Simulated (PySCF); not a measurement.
Gas-phase reaction: 2 Li2 + 2 H2O + O2 ⇌ 4 LiOH

Method: PySCF energies plus ideal-gas RRHO corrections (1 bar). The comparison is the NASA 1993 polynomial table, which mixes measured and estimated data. After a fit of one offset per element over all species, the range-separated, M06-2X, PBE0/def2-QZVP and CCSD(T)/def2-TZVPP enthalpies, where run, lie to one side of the table for Li2 (-29 kJ/mol): a fault of the table's entry, another state or a shared error of the levels is possible; this was not checked at source. † marks an energy on the PBE0/def2-TZVP geometry and frequencies. Open shells (unrestricted): O2 (multiplicity 3); the rest are closed-shell singlets. The table's entry may be an old estimate for Li2, LiOH (not checked at source).

HF/def2-TZVP† gives ΔH°(298 K) = -682.9 kJ.

Q: What does ωB97M-V/def2-TZVP† give, and where does the table lie?

A: ωB97M-V/def2-TZVP†: -891.2 kJ. Table: -885.4 kJ.
